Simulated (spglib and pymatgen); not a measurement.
Simulated powder pattern, Co Kα, λ = 1.79026 Å (kinematic, ideal powder, no thermal factors, no anomalous dispersion; the 14 strongest lines at most, above 1 %, up to 2θ = 90°):

| 2θ (°) | I/Imax (%) |
|---|---|
| 15.72 | 37 |
| 19.79 | 88 |
| 20.95 | 71 |
| 24.38 | 40 |
| 26.64 | 100 |
| 26.76 | 34 |
| 27.81 | 41 |
| 27.86 | 68 |
| 32.98 | 55 |
| 33.69 | 46 |
| 33.84 | 37 |
| 34.09 | 46 |
| 34.26 | 75 |
| 34.97 | 52 |

**Question.** To which candidate does the pattern belong?
(A) CsNd(PO3)4, P2₁ (No. 4), a = 7.2311 Å, b = 9.3168 Å, c = 8.9133 Å, α = γ = 90.00°, β = 99.60°
(B) KPH2O4, P-1 (No. 2), a = 7.0697 Å, b = 7.3049 Å, c = 7.3910 Å, α = 88.08°, β = 86.93°, γ = 87.80°
(C) CsP2H5O8, P-1 (No. 2), a = 6.9916 Å, b = 8.0079 Å, c = 8.1843 Å, α = 76.17°, β = 69.49°, γ = 86.99°
(D) DyP3H6O6, C2/m (No. 12), a = 15.2088 Å, b = 5.8167 Å, c = 12.5148 Å, α = γ = 90.00°, β = 122.10°

**Answer.** C, CsP2H5O8, P-1 (No. 2), a = 6.9916 Å, b = 8.0079 Å, c = 8.1843 Å, α = 76.17°, β = 69.49°, γ = 86.99°

Other candidates: CsNd(PO3)4, DFT-relaxed, Materials Project mp-17605; KPH2O4, DFT-relaxed, Materials Project mp-24263; DyP3H6O6, DFT-relaxed, Materials Project mp-1198016.

Structure: Materials Project mp-1198194, relaxed with DFT. By spglib and pymatgen, symprec 0.01 Å.
